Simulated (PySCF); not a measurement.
The scaffold allenyl-X carries different groups X. Gas-phase values, no solvent. One relaxed conformer stands for each flexible species; it need not be the lowest. Strings in code marks are SMILES.

The brightest of the four lowest singlets (TDA) from two functionals at the same geometries (PBE0-D3(BJ)/def2-TZVP), both in PySCF: PBE-D3(BJ)/def2-TZVP and ωB97X-D3(BJ)/def2-TZVP. Excitations are Tamm–Dancoff values on a coarser integration grid. The basis has no diffuse functions, so Rydberg states are missing or too high.

```tsv
species	PBE-D3(BJ)/def2-TZVP (eV)
X = methoxy (`COC=C=C`)	6.71
X = cyano (`N#CC=C=C`)	6.30
X = mercapto (`C=C=CS`)	5.74
X = methylthio	5.52
X = ethynyl (`C#CC=C=C`)	5.61
X = boryl (`BC=C=C`)	5.76
X = selanyl (`[SeH]C=C=C`)	5.32
X = siloxy (`C=C=CO[SiH3]`)	6.31
X = methylamino (`C(=C=C)NC`)	6.20
X = AlH2	5.08
```

Problem. What does ωB97X-D3(BJ)/def2-TZVP give for each?

Solution. 
- X = methoxy (`COC=C=C`): 7.50
- X = cyano (`N#CC=C=C`): 6.86
- X = mercapto (`C=C=CS`): 6.64
- X = methylthio: 6.43
- X = ethynyl (`C#CC=C=C`): 6.08
- X = boryl (`BC=C=C`): 6.28
- X = selanyl (`[SeH]C=C=C`): 6.44
- X = siloxy (`C=C=CO[SiH3]`): 7.40
- X = methylamino (`C(=C=C)NC`): 6.97
- X = AlH2: 6.16
Over these rows, drawn at random from the members with no instability flagged (it was tested for open shells, ions and some series alone), PBE minus ωB97X-D3(BJ): mean -0.82 eV, from -1.11 eV to -0.47 eV.
